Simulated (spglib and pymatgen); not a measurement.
```cif
data_FOTi
_chemical_formula_sum 'Ti1 O1 F1'
_space_group_name_H-M_alt 'P4/mmm'
_space_group_IT_number 123
_space_group_name_Hall '-P 4 2'
_cell_length_a 2.86246
_cell_length_b 2.86246
_cell_length_c 3.93521
_cell_angle_alpha 90.000
_cell_angle_beta 90.000
_cell_angle_gamma 90.000
loop_
_atom_site_label
_atom_site_type_symbol
_atom_site_symmetry_multiplicity
_atom_site_Wyckoff_symbol
_atom_site_fract_x
_atom_site_fract_y
_atom_site_fract_z
_atom_site_occupancy
Ti1 Ti 1 a 0.00000 0.00000 0.00000 1
O1 O 1 c 0.50000 0.50000 0.00000 1
F1 F 1 b 0.00000 0.00000 0.50000 1
```

Problem. What layers does a cut along (110) meet, and what is the surface unit cell?

Solution. Surface mesh 3.935 Å × 4.048 Å, angle 90.0°, area 15.93 Å². The stacking repeats (up to a lateral shift) every 2.024 Å. Layers (atoms within 0.1 Å grouped), per mesh:

```tsv
layer	height (Å)	atoms	gap to next (Å)
1	0.00	O F Ti	2.02
```

Coordinates from mp-753657 of the Materials Project (computed, not measured). By spglib and pymatgen, symprec 0.01 Å.
